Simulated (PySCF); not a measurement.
Gas-phase reaction: 2 c-Si₃H₆ + SiCl₄ ⇌ 4 SiH₃Cl + 3 Si

Energies from PySCF, thermal terms from the rigid-rotor harmonic-oscillator model, ideal gas at 1 bar. † marks an energy on the PBE0/def2-TZVP geometry and frequencies. MP2 and CCSD(T) freeze the core. Open shells (unrestricted): Si (multiplicity 3); the rest are closed-shell singlets. Spin-orbit splitting is ignored; it lowers the true energy and changes the entropy of Si. c-Si₃H₆: computed as isolated molecules; such fragments, hydroxides, amides, oligomers or adducts are transient or little studied in the gas. MP2 isn't extrapolated to the basis-set limit. CCSD(T) isn't extrapolated to the basis-set limit.

| level | ΔH°(298 K), kJ |
|---|---|
| BLYP/def2-TZVP† | 850 |
| CCSD(T)/def2-SVP† | 819 |
| M06-2X/def2-TZVP† | 941 |
| MP2/def2-TZVPP† | [?] |
| PBE0/def2-QZVP† | [?] |
| ωB97X-V/def2-TZVP† | [?] |

Problem. What belongs in the gaps?

Solution. 
- MP2/def2-TZVPP†, ΔH°(298 K), kJ: 922
- PBE0/def2-QZVP†, ΔH°(298 K), kJ: 986
- ωB97X-V/def2-TZVP†, ΔH°(298 K), kJ: 1000
